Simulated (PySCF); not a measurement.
Gas-phase reaction: 3 GaH3 + 6 C3H4 (propyne) ⇌ 3 GaH(CH3)2 + 2 C6H6

Energies from PySCF, thermal terms from the rigid-rotor harmonic-oscillator model, ideal gas at 1 bar. † marks an energy on the PBE0/def2-TZVP geometry and frequencies; other levels use their own. CCSD(T) freezes the core. 6-31G* has spherical d functions here. All species are closed-shell singlets. B3LYP is the form with VWN-RPA correlation. Ga: all electrons, no relativistic terms. Methyl groups turn as free rotors in GaH(CH3)2. GaH3, GaH(CH3)2: computed as isolated molecules; such fragments, hydroxides, amides, oligomers or adducts are transient or little studied in the gas. CCSD(T) isn't extrapolated to the basis-set limit. The harmonic model lacks anharmonicity and excited electronic states, which grow with temperature; levels with a mode under 35 cm⁻¹ are left out.

ΔH° and ΔS° at 298 K: B3LYP/6-31G* -1305 kJ, -647 J/K; BLYP/def2-TZVP† -1135 kJ, -639 J/K; CCSD(T)/def2-SVP† -1252 kJ, -639 J/K; HF/6-31G* -1178 kJ, -637 J/K.

### Question
With the heat capacities included, give log10 K (1 bar) at 500, 600, 1400, 1600, 1800 K from B3LYP/6-31G*, BLYP/def2-TZVP†, CCSD(T)/def2-SVP†, HF/6-31G*.

### Answer
```tsv
T (K)	B3LYP/6-31G*	BLYP/def2-TZVP†	CCSD(T)/def2-SVP†	HF/6-31G*
500	102.2	84.9	97.1	89.4
600	79.3	65.0	75.1	68.8
1400	13.8	8.1	12.5	9.7
1600	7.7	2.8	6.6	4.2
1800	3.0	-1.2	2.1	0.0
```
